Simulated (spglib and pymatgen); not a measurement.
```cif
data_Fe4O6Pr4Se4
_chemical_formula_sum 'Pr4 Fe4 Se4 O6'
_space_group_name_H-M_alt 'I4/mmm'
_space_group_IT_number 139
_space_group_name_Hall '-I 4 2'
_cell_length_a 4.11436
_cell_length_b 4.11436
_cell_length_c 18.94082
_cell_angle_alpha 90.000
_cell_angle_beta 90.000
_cell_angle_gamma 90.000
loop_
_atom_site_label
_atom_site_type_symbol
_atom_site_symmetry_multiplicity
_atom_site_Wyckoff_symbol
_atom_site_fract_x
_atom_site_fract_y
_atom_site_fract_z
_atom_site_occupancy
Pr1 Pr 4 e 0.00000 0.00000 0.31257 1
Fe1 Fe 4 c 0.00000 0.50000 0.00000 1
Se1 Se 4 e 0.00000 0.00000 0.09865 1
O1 O 4 d 0.00000 0.50000 0.25000 1
O2 O 2 b 0.00000 0.00000 0.50000 1
```

### Question
Decompose the zone-centre vibrations into irreducible representations and say which are IR or Raman active.

### Answer
Point group 4/mmm, 9 atoms in the primitive cell, 27 modes. Γ = 2A1g + B1g + 3Eg + 5A2u + B2u + 6Eu. Acoustic: A2u + Eu. IR active: 4A2u + 5Eu. Raman active: 2A1g + B1g + 3Eg. Silent: B2u. (Labels as in phonopy's character tables, standard setting.)

The structure is the DFT-relaxed one (GGA, GGA+U or r2SCAN) of Materials Project entry mp-1080777. (spglib and pymatgen; tolerance 0.01 Å.)
